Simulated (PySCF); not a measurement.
Gas-phase reaction: (CH₃)₃SiH + C₃H₈ → vinylsilane + 2 C₂H₆

Energies from PySCF, thermal terms from the rigid-rotor harmonic-oscillator model, ideal gas at 1 bar. † marks an energy on the PBE0/def2-TZVP geometry and frequencies. CCSD(T) freezes the core. All species are closed-shell singlets. B3LYP is the form with VWN-RPA correlation. CCSD(T) isn't extrapolated to the basis-set limit. The harmonic model lacks anharmonicity and excited electronic states, which grow with temperature; levels with a mode under 35 cm⁻¹ are left out. Internal rotation in (CH₃)₃SiH, C₃H₈, vinylsilane, C₂H₆ is treated as a harmonic vibration of one conformer, which makes the entropy rough.

ΔH° and ΔS° at 298 K: B3LYP/def2-TZVP† 153 kJ, 142 J/K; BLYP/def2-TZVP† 136 kJ, 142 J/K; CCSD(T)/def2-SVP† 157 kJ, 142 J/K.

With the heat capacities included, give log10 K (1 bar) at 800, 1000, 1400, 1800, 2500 K from B3LYP/def2-TZVP†, BLYP/def2-TZVP†, CCSD(T)/def2-SVP†.


```tsv
T (K)	B3LYP/def2-TZVP†	BLYP/def2-TZVP†	CCSD(T)/def2-SVP†
800	-2.8	-1.7	-3.1
1000	-0.9	-0.1	-1.1
1400	1.2	1.8	1.0
1800	2.3	2.8	2.2
2500	3.3	3.7	3.2
```
